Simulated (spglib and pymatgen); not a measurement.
Simulated powder pattern, Cu Kα1, λ = 1.54056 Å (kinematic, ideal powder, no thermal factors, no anomalous dispersion; the 14 strongest lines at most, above 1 %, up to 2θ = 90°):

```tsv
2θ (°)	I/Imax (%)
11.15	46
17.40	76
20.71	22
33.76	41
33.88	21
34.58	14
35.22	38
38.22	100
38.33	48
49.59	27
49.67	14
60.54	15
65.20	19
72.01	16
```

Task: Pick the candidate that matches the pattern.
(A) Li2Mg, P-3m1 (No. 164), a = b = 3.1119 Å, c = 15.1506 Å, α = β = 90.00°, γ = 120.00°
(B) Li2Mg, Cmcm (No. 63), a = 9.2018 Å, b = 5.2588 Å, c = 5.0708 Å, α = β = γ = 90.00°
(C) Li2Mg, P-62m (No. 189), a = b = 5.2965 Å, c = 5.0627 Å, α = β = 90.00°, γ = 120.00°
(D) Li2Mg, Amm2 (No. 38), a = 5.0918 Å, b = 3.0669 Å, c = 15.8636 Å, α = β = γ = 90.00°

Result: D, Li2Mg, Amm2 (No. 38), a = 5.0918 Å, b = 3.0669 Å, c = 15.8636 Å, α = β = γ = 90.00°

Other candidates: Li2Mg, DFT-relaxed, Materials Project mp-1094569; Li2Mg, DFT-relaxed, Materials Project mp-1094576; Li2Mg, DFT-relaxed, Materials Project mp-1094586.

Structure: Materials Project mp-1094562, relaxed with DFT. Analysis: spglib and pymatgen, 0.01 Å.
